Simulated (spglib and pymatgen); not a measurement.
Space group I4/mmm (No. 139); a = b = 3.7027 Å, c = 15.3885 Å, α = β = γ = 90.00°

```json
[
 {"atom": "Tl", "site": "2a", "symmetry": "4/mmm", "x": "0.0000", "y": "0.0000", "z": "0.0000"},
 {"atom": "Fe", "site": "4d", "symmetry": "-4m2", "x": "0.0000", "y": "0.5000", "z": "0.2500"},
 {"atom": "Se", "site": "4e", "symmetry": "4mm", "x": "0.0000", "y": "0.0000", "z": "0.3573"}
]
```

Task: Generate every atomic position in the conventional cell.

Result: 10 atoms, in fractional coordinates:

```tsv
atom	x	y	z
Tl	0.0000	0.0000	0.0000
Tl	0.5000	0.5000	0.5000
Fe	0.0000	0.5000	0.2500
Fe	0.0000	0.5000	0.7500
Fe	0.5000	0.0000	0.2500
Fe	0.5000	0.0000	0.7500
Se	0.0000	0.0000	0.3573
Se	0.0000	0.0000	0.6427
Se	0.5000	0.5000	0.1427
Se	0.5000	0.5000	0.8573
```

The structure is the DFT-relaxed one (GGA, GGA+U or r2SCAN) of Materials Project entry mp-3021. By spglib and pymatgen, symprec 0.01 Å.
